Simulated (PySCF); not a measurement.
Gas-phase reaction: 4 BCl₃ + 2 BH₂ + H₂O = BCl₂OH + 5 BHCl₂

Computed with PySCF and rigid-rotor harmonic-oscillator thermochemistry at 1 bar. † marks an energy on the PBE0/def2-TZVP geometry and frequencies; other levels use their own. MP2 freezes the core. 6-31G* has spherical d functions here. Open shells (unrestricted): BH₂ (multiplicity 2); the rest are closed-shell singlets. B3LYP is the form with VWN-RPA correlation. BCl₂OH: computed as isolated molecules; such fragments, hydroxides, amides, oligomers or adducts are transient or little studied in the gas. MP2 isn't extrapolated to the basis-set limit.

M06-2X/def2-TZVP† gives ΔH°(298 K) = -661 kJ.

What do MP2/def2-TZVPP†, B3LYP/6-31G*, BLYP/def2-TZVP† give?

MP2/def2-TZVPP†: -637 kJ; B3LYP/6-31G*: -700 kJ; BLYP/def2-TZVP†: -653 kJ. For scale, ΔH°(298 K) is -661 kJ at this level, -667 kJ at ωB97M-V/def2-TZVP†, and runs from -828 to -569 kJ over the 20 levels computed.
